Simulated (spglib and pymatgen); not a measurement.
Space group Cmcm (No. 63); a = 4.204 Å, b = 14.561 Å, c = 9.301 Å, α = 90.00°, β = 90.00°, γ = 90.00°

```
atom  site  symmetry       x       y       z
----  ----  --------  ------  ------  ------
La      4c       m2m  0.0000  0.2502  0.7500
Yb      4a     2/m..  0.0000  0.0000  0.0000
Se      4c       m2m  0.0000  0.1083  0.2500
Se      8f       m..  0.0000  0.3611  0.0778
```

Question: Which reflections appear in the electron diffraction pattern down [111]?

Answer: one of each Friedel pair, out to 0.77 1/Å (kinematic intensities, thin crystal, no double diffraction; above 0.5 % of the strongest):

```csv
hkl,g (1/Å),d (Å),I (%)
1 -1 0,0.248,4.039,12
0 2 -2,0.255,3.919,100
1 -3 2,0.381,2.624,60
0 4 -4,0.510,1.960,38
1 3 -4,0.533,1.877,0.9
3 -3 0,0.743,1.346,17
2 -6 4,0.762,1.312,1.3
0 6 -6,0.765,1.306,15
1 5 -6,0.769,1.301,7.1
```

The structure is the DFT-relaxed one (GGA, GGA+U or r2SCAN) of Materials Project entry mp-11784. (spglib and pymatgen; tolerance 0.01 Å.)
